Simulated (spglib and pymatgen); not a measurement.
Simulated powder pattern, Co Kα, λ = 1.79026 Å (kinematic, ideal powder, no thermal factors, no anomalous dispersion; the 14 strongest lines at most, above 1 %, up to 2θ = 90°):

| 2θ (°) | I/Imax (%) |
|---|---|
| 30.65 | 100 |
| 39.98 | 27 |
| 41.40 | 15 |
| 43.34 | 44 |
| 46.76 | 11 |
| 48.02 | 12 |
| 60.43 | 30 |
| 63.82 | 12 |
| 64.85 | 41 |
| 66.87 | 10 |
| 73.58 | 15 |
| 76.46 | 8.2 |
| 77.87 | 5.7 |
| 84.58 | 10 |

### Question
Which structure gives this pattern?
A. MnHO2, Pmn2₁ (No. 31), a = 2.8930 Å, b = 4.4405 Å, c = 5.2371 Å, α = β = γ = 90.00°
B. Mn(CoO3)2, C2/m (No. 12), a = 12.5702 Å, b = 2.8802 Å, c = 5.7715 Å, α = γ = 90.00°, β = 104.06°
C. CdH2O2, C2 (No. 5), a = 6.2376 Å, b = 3.5384 Å, c = 4.8052 Å, α = γ = 90.00°, β = 95.12°
D. MnHO2, Cm (No. 8), a = 5.6593 Å, b = 2.8881 Å, c = 4.7520 Å, α = γ = 90.00°, β = 107.53°

### Answer
A, MnHO2, Pmn2₁ (No. 31), a = 2.8930 Å, b = 4.4405 Å, c = 5.2371 Å, α = β = γ = 90.00°

Other candidates: Mn(CoO3)2, DFT-relaxed, Materials Project mp-763057; MnHO2, DFT-relaxed, Materials Project mp-1002573; CdH2O2, DFT-relaxed, Materials Project mp-625565.

Coordinates from mp-626068 of the Materials Project (computed, not measured). Analysis: spglib and pymatgen, 0.01 Å.
